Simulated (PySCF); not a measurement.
Gas-phase reaction: Al + 2 CH2 + AlCl2 + 2 HCl → 2 Al(CH3)Cl2

Method: PySCF energies plus ideal-gas RRHO corrections (1 bar). † marks an energy on the PBE0/def2-TZVP geometry and frequencies; other levels use their own. MP2 freezes the core. 6-31G* has spherical d functions here. Open shells (unrestricted): Al (multiplicity 2), CH2 (multiplicity 3), AlCl2 (multiplicity 2); the rest are closed-shell singlets. Spin-orbit splitting is ignored; it lowers the true energy and changes the entropy of Al. B3LYP is the form with VWN-RPA correlation. Al(CH3)Cl2: computed as isolated molecules; such fragments, hydroxides, amides, oligomers or adducts are transient or little studied in the gas. MP2 isn't extrapolated to the basis-set limit.

```tsv
level	ΔH°(298 K), kJ
B3LYP/6-31G*	-1530
B3LYP/def2-TZVP†	-1508
HF/def2-TZVP†	?
M06-2X/def2-TZVP†	?
MP2/def2-TZVPP†	-1579
PBE/def2-SVP	-1566
PBE0/def2-TZVP	?
ωB97X-V/def2-TZVP†	?
```

**Question.** Some entries are withheld; supply them.

**Answer.** 
- HF/def2-TZVP†, ΔH°(298 K), kJ: -1186
- M06-2X/def2-TZVP†, ΔH°(298 K), kJ: -1557
- PBE0/def2-TZVP, ΔH°(298 K), kJ: -1531
- ωB97X-V/def2-TZVP†, ΔH°(298 K), kJ: -1605
